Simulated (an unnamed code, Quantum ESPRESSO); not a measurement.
# Band edges of 1T-HfSTe, 1 layer under strain, part 2 of 2

Wanted: deformation of the bands of 1T-HfSTe, 1 layer, driven from Python.

Quantum ESPRESSO 7.5; plane-wave DFT, PBE, GBRV ultrasoft pseudopotentials; geometry by the unnamed code with PAW datasets.

So far: Set-up; Relaxation with the unnamed code.

**3. Running the series**

Under ESM bc1 levels count from the vacuum, or from the mean of the two vacuum levels where the sheet has a dipole, so band edges at unlike strains can be compared.

Level of this step: plane-wave DFT, PBE, GBRV ultrasoft pseudopotentials (Quantum ESPRESSO 7.5).

Input file run.py:

```python
import json
import numpy as np
from ase import Atoms
from ase.calculators.espresso import Espresso, EspressoProfile

profile = EspressoProfile(command='mpirun -n 2 pw.x -nk 2', pseudo_dir='../pseudo')
pseudopotentials = {'Hf': 'hf_pbe_v1.uspp.F.UPF', 'S': 's_pbe_v1.4.uspp.F.UPF', 'Te': 'te_pbe_v1.uspp.F.UPF'}
system = {'ecutwfc': 40, 'ecutrho': 200, 'occupations': 'smearing', 'smearing': 'fd', 'degauss': 0.002}


def calculator(name, kpts, **extra):
    data = dict(control=dict(tprnfor=True, verbosity='high', disk_io='none'),
                system=system | extra,
                electrons=dict(conv_thr=1e-09, mixing_beta=0.4, mixing_mode='plain',
                               electron_maxstep=100))
    return Espresso(profile=profile, directory=name, pseudopotentials=pseudopotentials, kpts=kpts, input_data=data)


def centre(atoms):
    z = atoms.positions[:, 2]
    atoms.positions[:, 2] -= (z.max() + z.min()) / 2  # ESM wants the slab about z = 0
    return atoms

sheet = Atoms(
    ['Te', 'Hf', 'S'],
    scaled_positions=[
        [0.6666666667, 0.3333333333, 0.4128450257],
        [0.0000000000, 0.0000000000, 0.5158205953],
        [0.3333333333, 0.6666666667, 0.5857572399]],
    cell=[
        [3.807898907505, 0.000000000000, 0.000000000000],
        [-1.903949453753, 3.297737188942, 0.000000000000],
        [0.000000000000, 0.000000000000, 18.479242370500]],
    pbc=True)

rows = []
for strain in [-0.03, -0.015, 0.0, 0.015, 0.03]:
    atoms = sheet.copy()
    atoms.set_cell(sheet.cell.array * [[1 + strain], [1 + strain], [1]], scale_atoms=True)
    atoms = centre(atoms)
    atoms.calc = calculator(f's{strain:+.3f}', (12, 12, 1), assume_isolated='esm', esm_bc='bc1', nbnd=16)
    energy = atoms.get_potential_energy()
    levels = np.array([atoms.calc.get_eigenvalues(kpt=i) for i in range(len(atoms.calc.get_ibz_k_points()))])
    top, bottom = levels[:, 11].max(), levels[:, 12].min()
    direct = (levels[:, 12] - levels[:, 11]).min()
    rows.append([strain, energy, top, bottom, direct])
    print(f'strain {strain:+.3f}: E = {energy:.5f} eV, valence top {top:.3f}, conduction bottom {bottom:.3f}, '
          f'gap {bottom - top:.3f}, least direct gap {direct:.3f} eV')

x, energy, top, bottom, direct = np.array(rows).T
area = np.linalg.norm(np.cross(*sheet.cell[:2]))
stiffness = np.polyfit(x, energy, 2)[0] / area * 16.0218  # C11 + C12, heights clamped
print(f'valence and conduction edges move by {np.polyfit(x, top, 1)[0]:.2f} and {np.polyfit(x, bottom, 1)[0]:.2f} eV per unit biaxial strain')
print(f'C11 + C12 with clamped heights: {stiffness:.1f} N/m')
json.dump(dict(rows=rows, stiffness=stiffness), open('result.json', 'w'))
```

Run with:

```bash
> OMP_NUM_THREADS=1 python run.py
```

Log:

```text
strain -0.030: E = -2854.74469 eV, valence top -4.243, conduction bottom -4.615, gap -0.372, least direct gap 0.493 eV
strain -0.015: E = -2854.81080 eV, valence top -4.411, conduction bottom -4.612, gap -0.201, least direct gap 0.573 eV
strain +0.000: E = -2854.83202 eV, valence top -4.575, conduction bottom -4.614, gap -0.039, least direct gap 0.654 eV
strain +0.015: E = -2854.81376 eV, valence top -4.716, conduction bottom -4.622, gap 0.094, least direct gap 0.713 eV
strain +0.030: E = -2854.75944 eV, valence top -4.855, conduction bottom -4.631, gap 0.224, least direct gap 0.776 eV
valence and conduction edges move by -10.18 and -0.28 eV per unit biaxial strain
C11 + C12 with clamped heights: 113.5 N/m
```

The input that ASE wrote for the first run, and its log:

```
&CONTROL
   verbosity        = 'high'
   tprnfor          = .true.
   disk_io          = 'none'
   pseudo_dir       = '../pseudo'
/
&SYSTEM
   nbnd             = 16
   ecutwfc          = 40
   ecutrho          = 200
   occupations      = 'smearing'
   degauss          = 0.002
   smearing         = 'fd'
   assume_isolated  = 'esm'
   esm_bc           = 'bc1'
   ntyp             = 3
   nat              = 3
   ibrav            = 0
/
&ELECTRONS
   electron_maxstep = 100
   conv_thr         = 1e-09
   mixing_mode      = 'plain'
   mixing_beta      = 0.4
/
&IONS
/
&CELL
/
&FCP
/
&RISM
/
ATOMIC_SPECIES
Te 127.6 te_pbe_v1.uspp.F.UPF
Hf 178.49 hf_pbe_v1.uspp.F.UPF
S 32.06 s_pbe_v1.4.uspp.F.UPF

K_POINTS automatic
12 12 1  0 0 0

CELL_PARAMETERS angstrom
3.69366194027985 0.00000000000000 0.00000000000000
-1.84683097014041 3.19880507327374 0.00000000000000
0.00000000000000 0.00000000000000 18.47924237050000

ATOMIC_POSITIONS angstrom
Te 1.8468309703 1.0662683577 -1.5976433575  
Hf 0.0000000000 0.0000000000 0.3052671514  
S -0.0000000002 2.1325367156 1.5976433575
```

```text
Program PWSCF v.7.5 starts
[citation notice left out]

     Parallel version (MPI & OpenMP), running on       2 processor cores
     Number of MPI processes:                 2
     Threads/MPI process:                     1

     MPI processes distributed on     1 nodes
[... 1 line left out ...]

Warning: card &CELL ignored
Warning: card &FCP ignored
Warning: card &RISM ignored

     Current dimensions of program PWSCF are:
     Max number of different atomic species (ntypx) = 10
     Max number of k-points (npk) =  40000
     Max angular momentum in pseudopotentials (lmaxx) =  4
     Message from routine setup:
     using ibrav=0 with symmetry is DISCOURAGED, use correct ibrav instead

     K-points division:     npool     =       2
     Subspace diagonalization in iterative solution of the eigenvalue problem:
     a serial algorithm will be used

     G-vector sticks info
     --------------------
     sticks:   dense  smooth     PW     G-vecs:    dense   smooth      PW
     Sum         673     547    163                70537    50367    8327

     Using Slab Decomposition

     bravais-lattice index     =            0
     lattice parameter (alat)  =       6.9800  a.u.
     unit-cell volume          =    1473.4170 (a.u.)^3
     number of atoms/cell      =            3
     number of atomic types    =            3
     number of electrons       =        24.00
     number of Kohn-Sham states=           16
     kinetic-energy cutoff     =      40.0000  Ry
     charge density cutoff     =     200.0000  Ry
     scf convergence threshold =      1.0E-09
     mixing beta               =       0.4000
     number of iterations used =            8  plain     mixing
     Exchange-correlation=  SLA  PW   PBX  PBC
                           (   1   4   3   4   0   0   0)

     Effective Screening Medium Method
     =================================
     Boundary Conditions: Vacuum-Slab-Vacuum
     total charge in unit cell        =   0.0000
     grid points for fit at edges     =        4

[... 10 lines left out ...]
     PseudoPot. # 1 for Te read from file:
     ../pseudo/te_pbe_v1.uspp.F.UPF
     Pseudo is Ultrasoft + core correction, Zval =  6.0
     Generated by new atomic code, or converted to UPF format
     Using radial grid of  891 points,  5 beta functions with:
                l(1) =   0
                l(2) =   0
                l(3) =   1
                l(4) =   1
                l(5) =   2
     Q(r) pseudized with  6 coefficients,  rinner =    1.800   1.800   1.800
                                                       1.800   1.800

     PseudoPot. # 2 for Hf read from file:
     ../pseudo/hf_pbe_v1.uspp.F.UPF
     Pseudo is Ultrasoft + core correction, Zval = 12.0
     Generated by new atomic code, or converted to UPF format
     Using radial grid of  921 points,  8 beta functions with:
                l(1) =   0
                l(2) =   0
                l(3) =   0
[... 525 lines left out ...]

     End of self-consistent calculation

          k = 0.0000 0.0000 0.0000 (  6221 PWs)   bands (ev):

   -67.4853 -36.1606 -36.1077 -36.1077 -18.5955 -16.4476  -9.9590  -8.4246
    -8.4246  -6.9217  -4.2434  -4.2433  -3.7506  -3.7506  -3.1257  -1.3656

     occupation numbers
     1.0000   1.0000   1.0000   1.0000   1.0000   1.0000   1.0000   1.0000
     1.0000   1.0000   0.0000   0.0000   0.0000   0.0000   0.0000   0.0000

[... 108 lines left out ...]

     the Fermi energy is    -4.6175 ev

!    total energy              =    -209.81988270 Ry
     estimated scf accuracy    <          4.2E-10 Ry
     smearing contrib. (-TS)   =      -0.00023522 Ry
     internal energy E=F+TS    =    -209.81964747 Ry

     The total energy is F=E-TS. E is the sum of the following terms:
     one-electron contribution =     445.82106282 Ry
     hartree contribution      =    -226.60739893 Ry
     xc contribution           =     -98.74776300 Ry
     ewald contribution        =    -330.28554837 Ry

     convergence has been achieved in  24 iterations

     negative rho (up, down):  1.122E-01 0.000E+00

     Forces acting on atoms (cartesian axes, Ry/au):

     atom    1 type  1   force =     0.00000000    0.00000000   -0.02045006
     atom    2 type  2   force =     0.00000000   -0.00000000   -0.00361880
     atom    3 type  3   force =     0.00000000   -0.00000000    0.02379705
     The non-local contrib.  to forces
     atom    1 type  1   force =     0.00000000    0.00000000    0.01264814
     atom    2 type  2   force =    -0.00000000   -0.00000000    0.05692959
     atom    3 type  3   force =     0.00000000    0.00000000   -0.07458546
     The ionic contribution  to forces
     atom    1 type  1   force =    -0.00000000    0.00000000  -30.73198971
     atom    2 type  2   force =    -0.00000000    0.00000000    2.61255997
     atom    3 type  3   force =     0.00000000   -0.00000000   28.11942974
     The local contribution  to forces
     atom    1 type  1   force =    -0.00000000    0.00000000   30.71447687
     atom    2 type  2   force =    -0.00000000    0.00000000   -2.68864285
     atom    3 type  3   force =     0.00000000   -0.00000000  -28.02422662
     The core correction contribution to forces
     atom    1 type  1   force =     0.00000000   -0.00000000   -0.01556606
     atom    2 type  2   force =    -0.00000000    0.00000000    0.01551148
     atom    3 type  3   force =    -0.00000000    0.00000000    0.00318013
     The Hubbard contrib.    to forces
     atom    1 type  1   force =     0.00000000    0.00000000    0.00000000
     atom    2 type  2   force =     0.00000000    0.00000000    0.00000000
     atom    3 type  3   force =     0.00000000    0.00000000    0.00000000
     The SCF correction term to forces
     atom    1 type  1   force =     0.00000000    0.00000000   -0.00001930
     atom    2 type  2   force =    -0.00000000   -0.00000000    0.00002300
     atom    3 type  3   force =     0.00000000   -0.00000000   -0.00000073

     Total force =     0.031585     Total SCF correction =     0.000030
     Message from routine punch:
     Nothing written, as per user request (disk_io='none')

[... 1 line left out ...]

[... 1 line left out ...]

[... 1 line left out ...]

[... 3 lines left out ...]

[... 1 line left out ...]

[... 2 lines left out ...]

[... 1 line left out ...]

[... 1 line left out ...]

=------------------------------------------------------------------------------=
   JOB DONE.
=------------------------------------------------------------------------------=
```

This step gave:

| Item | Value |
| --- | --- |
| biaxial stiffness | 113.5 N/m |

Band edge from the vacuum level against biaxial strain:

```tsv
biaxial strain (%)	valence top (eV)	conduction bottom (eV)
-3.00	-4.24	-4.62
-1.50	-4.41	-4.61
0.00	-4.58	-4.61
1.50	-4.72	-4.62
3.00	-4.85	-4.63
```

The gap by biaxial strain:

```tsv
biaxial strain (%)	on the mesh (eV)	least direct (eV)
-3.00	-0.372	0.493
-1.50	-0.201	0.573
0.00	-0.0392	0.654
1.50	0.0939	0.713
3.00	0.224	0.776
```

Table of energy over the lowest by biaxial strain:

```tsv
biaxial strain (%)	energy over the lowest (meV)
-3.00	87.3
-1.50	21.2
0.00	0
1.50	18.3
3.00	72.6
```

**4. The script: PBE, SSSP efficiency**

Level of this step: plane-wave DFT, PBE, SSSP efficiency pseudopotentials (Quantum ESPRESSO 7.5).

run.py is the input of step 3 with these lines changed:

```diff
@@ -6,4 +6,4 @@
 profile = EspressoProfile(command='mpirun -n 2 pw.x -nk 2', pseudo_dir='../pseudo')
-pseudopotentials = {'Hf': 'hf_pbe_v1.uspp.F.UPF', 'S': 's_pbe_v1.4.uspp.F.UPF', 'Te': 'te_pbe_v1.uspp.F.UPF'}
-system = {'ecutwfc': 40, 'ecutrho': 200, 'occupations': 'smearing', 'smearing': 'fd', 'degauss': 0.002}
+pseudopotentials = {'Hf': 'Hf-sp.oncvpsp.upf', 'S': 's_pbe_v1.4.uspp.F.UPF', 'Te': 'Te_pbe_v1.uspp.F.UPF'}
+system = {'ecutwfc': 45, 'ecutrho': 360, 'occupations': 'smearing', 'smearing': 'fd', 'degauss': 0.002}
```

Run with:

```bash
> OMP_NUM_THREADS=1 python run.py
```

Log:

```text
strain -0.030: E = -2226.99657 eV, valence top -4.226, conduction bottom -4.604, gap -0.377, least direct gap 0.484 eV
strain -0.015: E = -2227.06162 eV, valence top -4.394, conduction bottom -4.600, gap -0.206, least direct gap 0.566 eV
strain +0.000: E = -2227.08196 eV, valence top -4.559, conduction bottom -4.602, gap -0.043, least direct gap 0.648 eV
strain +0.015: E = -2227.06279 eV, valence top -4.699, conduction bottom -4.609, gap 0.091, least direct gap 0.708 eV
strain +0.030: E = -2227.00804 eV, valence top -4.838, conduction bottom -4.618, gap 0.221, least direct gap 0.772 eV
valence and conduction edges move by -10.20 and -0.25 eV per unit biaxial strain
C11 + C12 with clamped heights: 113.0 N/m
```

Numbers from this step:

```
biaxial stiffness : 113.0 N/m
```

Band edge from the vacuum level against biaxial strain:

```tsv
biaxial strain (%)	valence top (eV)	conduction bottom (eV)
-3.00	-4.23	-4.60
-1.50	-4.39	-4.60
0.00	-4.56	-4.60
1.50	-4.70	-4.61
3.00	-4.84	-4.62
```

The gap by biaxial strain:

```tsv
biaxial strain (%)	on the mesh (eV)	least direct (eV)
-3.00	-0.377	0.484
-1.50	-0.206	0.566
0.00	-0.0433	0.648
1.50	0.0906	0.708
3.00	0.221	0.772
```

Energy over the lowest against biaxial strain:

```tsv
biaxial strain (%)	energy over the lowest (meV)
-3.00	85.4
-1.50	20.3
0.00	0
1.50	19.2
3.00	73.9
```

**5. By hand**

Under equal strain ε in the plane, E = A (C11 + C12) ε². From the points at ±1.5 %: d²E/dε² = (21.22 + 18.26 − 2 × 0.00) meV / 0.015² = 175 eV, and 175/(2 × 12.557 Å²) × 16.02 = 112 N/m.

**6. Summary of results**

| Item | Value |
| --- | --- |
| C11 + C12, heights clamped, PBE, GBRV ultrasoft | 114 N/m |
| C11 + C12, heights clamped, PBE, SSSP efficiency | 113 N/m |

In words: The sheet's biaxial stiffness comes to 114 N/m (PBE, GBRV ultrasoft). The bands touch or overlap at some strains, so edges by band count are no gaps there. Heights are clamped under strain, which makes a sheet with several atomic planes too stiff. Semilocal gaps are too small. The sheet carries a dipole, so the two faces have unlike vacuum levels and the zero lies between them. Spin-orbit coupling is left out; depending on the atoms that carry the levels of interest, it can split and shift them by tenths of an eV to an eV or more.

[Logs are printed without paths, hosts, clocks, repeated set-up lines and the standing remarks that a program may print on its own settings, such as how far it seeks lower states.]

[Hosts, paths, dates, database ids (printed as entryN), source tags and the programs' standing remarks are cut or masked in the printed files.]

[Maps of the electrostatic potential energy from the unnamed code leave out the sawtooth potential of an applied field or a dipole correction, so their vacuum need not be flat; planar profiles and work functions include it.]
